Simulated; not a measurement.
Space group Fm-3m (No. 225); a = b = c = 6.6042 Å, α = β = γ = 90.00°

```
atom  site  symmetry       x       y       z
----  ----  --------  ------  ------  ------
Sc      4a      m-3m  0.0000  0.0000  0.0000
Al      4b      m-3m  0.5000  0.5000  0.5000
Al      8c      -43m  0.2500  0.2500  0.2500
```

Problem. List the strongest reflections for Cu Kα radiation (λ = 1.54184 Å).

Solution. Simulated powder pattern, Cu Kα, λ = 1.54184 Å (kinematic, ideal powder, no thermal factors, no anomalous dispersion; the 30 strongest lines at most, above 1 %, up to 2θ = 90°):

```json
[
 {"2θ (°)": "23.33", "I/Imax (%)": "5.2", "hkl": "(111)"},
 {"2θ (°)": "27.00", "I/Imax (%)": "2.7", "hkl": "(200)"},
 {"2θ (°)": "38.56", "I/Imax (%)": "100", "hkl": "(220)"},
 {"2θ (°)": "45.56", "I/Imax (%)": "2.2", "hkl": "(311)"},
 {"2θ (°)": "55.67", "I/Imax (%)": "16", "hkl": "(400)"},
 {"2θ (°)": "69.76", "I/Imax (%)": "32", "hkl": "(422)"},
 {"2θ (°)": "82.65", "I/Imax (%)": "9.7", "hkl": "(440)"}
]
```

Cell and atoms are relaxed ones (PBE, not spin-polarised, no dispersion term). This is a model phase: the elements were set into a structure type, and it need not exist. By spglib and pymatgen, symprec 0.01 Å.
